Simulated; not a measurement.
A set of cells, compared by their volume per atom.

Cell A: SnO2 (anatase, I4₁/amd), 6 atoms in the cell; this is a structure built by hand that this text hasn't matched to a measured one, k-point mesh 10×10×10 on the run's own vectors.
```
CELL_PARAMETERS angstrom
      0.00000    -4.05281     0.00000
      4.05281     0.00000     0.00000
     -2.02641     2.02641     5.18063
ATOMIC_POSITIONS crystal
  Sn 0.25000 0.75000 0.50000
  Sn 0.50000 0.50000 0.00000
  O  0.04760 0.54760 0.09519
  O  0.29760 0.29760 0.59519
  O  0.70240 0.70240 0.40481
  O  0.45240 0.95240 0.90481
```

Cell B: SnO2 (rutile, P4₂/mnm), 6 atoms in the cell, k-point mesh 10×8×8 on the run's own vectors.
```
SnO2
1.0
    0.00000     0.00000     3.23788
    4.82771     0.00000     0.00000
    0.00000     4.82771     0.00000
Sn O
2 4
Direct
  0.00000   0.00000   0.00000
  0.50000   0.50000   0.50000
  0.00000   0.30660   0.30660
  0.50000   0.80660   0.19340
  0.50000   0.19340   0.80660
  0.00000   0.69340   0.69340
```

Plane-wave PAW calculations with the program, its PAW set soft_1. Each column's cells are at rest at that level. Cells are local rest points, mostly with their start's symmetry. The meshes named are those of the closing points.

Values (Å³):

| system | PBE | r2SCAN (own geometry) |
|---|---|---|
| A | 14.18 | 13.59 |
| B | 12.58 | 12.08 |

With PBE the value of A exceeds that of B by 1.6 Å³. With r2SCAN (own geometry) the value of A exceeds that of B by 1.51 Å³.
